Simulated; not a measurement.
Time series of an NVE run of composition Si7Ge, cell Si56Ge8, brought to this temperature after a much hotter stage, at a temperature that wasn't checked against the liquidus, so perhaps supercooled [in the run: it was liquid; density 2.77 g/cm³, volume +6 % from the start cell's]. The numbers are results of PBE (plane waves, norm-conserving potentials), not measurements. Free energies are counted from the first row's. On the run's last frame a denser k-mesh moved the forces by 0.104 eV/Å rms, the static pressure by 0.07 GPa and the free energy by 10 meV/atom, which is about how far such values are converged.

```tsv
t (fs)	F − F0 (eV)	E_kin (eV)	P (GPa)
0.0	0.000	15.446	-0.97
120.0	1.361	14.082	-1.34
240.0	0.714	14.728	-0.37
360.0	2.102	13.346	-1.39
480.0	1.132	14.312	-1.55
600.0	0.924	14.516	-0.45
720.0	2.669	12.774	-0.65
840.0	-0.266	15.705	-1.86
960.0	2.113	13.330	-1.16
1080.0	0.333	15.112	-1.46
1200.0	2.641	12.800	0.46
1320.0	1.067	14.373	-1.83
1440.0	1.090	14.350	-0.04
1560.0	1.885	13.566	-1.96
1680.0	2.759	12.686	-0.21
1800.0	1.102	14.339	-1.64
1920.0	-0.728	16.169	-0.32
2040.0	1.783	13.660	-0.71
2160.0	2.090	13.361	-0.54
2280.0	3.106	12.334	1.37
2400.0	2.346	13.099	-0.79
2520.0	0.717	14.723	0.04
2640.0	2.347	13.102	0.26
2760.0	3.987	11.462	-1.19
2880.0	0.539	14.901	0.74
3000.0	2.090	13.353	-0.71
3120.0	0.367	15.074	-0.93
3240.0	2.223	13.224	-0.04
3360.0	2.269	13.179	-0.69
3480.0	1.667	13.780	-0.64
3600.0	-0.711	16.152	-2.10
3720.0	1.410	14.030	0.23
3840.0	0.276	15.164	-1.04
3960.0	0.842	14.594	-0.70
4080.0	1.261	14.185	-0.59
4200.0	1.482	13.960	-1.11
4320.0	1.527	13.921	-1.21
4440.0	1.063	14.380	-0.38
4560.0	1.725	13.716	-2.11
4680.0	-0.107	15.546	-2.33
4800.0	1.230	14.214	-1.10
4920.0	1.829	13.614	0.12
5040.0	0.685	14.759	-1.69
5160.0	2.281	13.159	-0.26
5280.0	2.262	13.184	-0.70
5400.0	0.793	14.649	1.27
5520.0	1.325	14.121	-0.48
5640.0	2.010	13.430	-1.36
5760.0	0.453	14.988	-1.45
5880.0	2.790	12.653	0.18
6000.0	1.201	14.241	-1.43
```

**Question.** Estimate the mean temperature and pressure of the run and judge its energy conservation.

**Answer.** With 3N − 3 = 189 degrees of freedom, T = 2⟨E_kin⟩/((3N − 3)k_B) = 1722 ± 4 K over all steps; mean pressure -0.75 ± 0.06 GPa; F + E_kin drifts by 0.00 meV/atom per ps, negligible against the kinetic energy of 222 meV/atom.
